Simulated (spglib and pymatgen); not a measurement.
Space group P4/nmm, origin choice 1 (No. 129); a = b = 4.221 Å, c = 6.740 Å, α = β = γ = 90.00°

| atom | site | symmetry | x | y | z |
|---|---|---|---|---|---|
| Sm | 2c | 4mm | 0.0000 | 0.5000 | 0.3185 |
| Si | 2c | 4mm | 0.5000 | 0.0000 | 0.1789 |
| Ru | 2a | -4m2 | 0.0000 | 0.0000 | 0.0000 |

Question: Decompose the zone-centre vibrations into irreducible representations and say which are IR or Raman active.

Answer: Point group 4/mmm, 6 atoms in the primitive cell, 18 modes. Γ = 2A1g + B1g + 3Eg + 3A2u + 3Eu. Acoustic: A2u + Eu. IR active: 2A2u + 2Eu. Raman active: 2A1g + B1g + 3Eg. Silent: none. (Labels as in phonopy's character tables, standard setting.)

Structure: Materials Project mp-8655, relaxed with DFT. Worked out with spglib and pymatgen to 0.01 Å.
